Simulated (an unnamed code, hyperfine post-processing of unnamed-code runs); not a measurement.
# LiNiP3O9: working out a paramagnetic 31P shift

A spin-polarised calculation (DFT, r2SCAN, plane-wave PAW, default files (PAW set soft_2), collinear spin, scalar-relativistic; the unnamed code) with all Ni moments parallel (S = 1 each) puts a spin density ρ↑ − ρ↓ of 0.1234 e/Å³, counted along the moments, at one P nucleus (2 Ni through links of 127 to 129° (2)). Take g = 2, spin-only moments and Θ = 0 K (a pure Curie law); γ/2π of 31P is 17.2515 MHz/T.

**Task.** Find the contact field, the hyperfine constant and the contact shift at 320 K and 250 K, supposing that the crystal is a paramagnet with these local moments at both.

1. A spin density ρ_s carries a moment density μB ρ_s, and the contact field is B_c = (2μ₀/3) μB ρ_s. For 1 e/Å³ that is 7.769 T, so B_c = 0.9587 T.

2. With H = A S·I summed over the ions, A = γB_c/(2πS) = 17.2515 × 0.9587 / 1 = 16.5 MHz.

3. In a field B0 the paramagnet reaches only a fraction of saturation, M/M_sat = g μB (S + 1) B0 / [3 k_B (T − Θ)]. At 320 K this is 2.7988e-03 per tesla, or 2.63 % at 9.4 T.

4. The shift is that fraction of B_c over B0, so B0 drops out: δ = 0.9587 × 2.7988e-03 × 10⁶ = 2680 ppm at 320 K.

5. At 250 K it scales by (320 − Θ)/(250 − Θ) = 1.280, to 3430 ppm.

6. The sign says that the spin at the nucleus is parallel to the Ni moments, as where half-filled orbitals delocalise onto the site. Over this level and the 2 others of the session's ladder with the same moment and an open gap (any hybrids aside), the field runs from 0.847 to 0.959 T. Orbital and pseudocontact parts are not included.

Wall times in the study that this comes from, which may hold more runs than are used here (unnamed code, LiNiP3O9, 28 atoms, k-mesh 2×4×4), all on 4 threads of Intel Xeon Platinum 8488C (Sapphire Rapids), shared host:

| run | level | cutoff | runs | wall time |
| --- | --- | --- | --- | --- |
| relaxation of atoms and fields at the nuclei | r2SCAN, spin-polarised | 500 eV | 1 | 5.9 min |
| SCF and fields at the nuclei | r2SCAN, spin-polarised | 500 eV | 2 | 89 s to 2.9 min each |
| SCF and fields at the nuclei | PBEsol+U, spin-polarised | 420 eV | 1 | 67 s |
| SCF and fields at the nuclei | LDA+U, spin-polarised | 420 eV | 1 | 85 s |

[Hosts, paths, dates, database ids (printed as entryN), source tags and the programs' standing remarks are cut or masked in the printed files.]
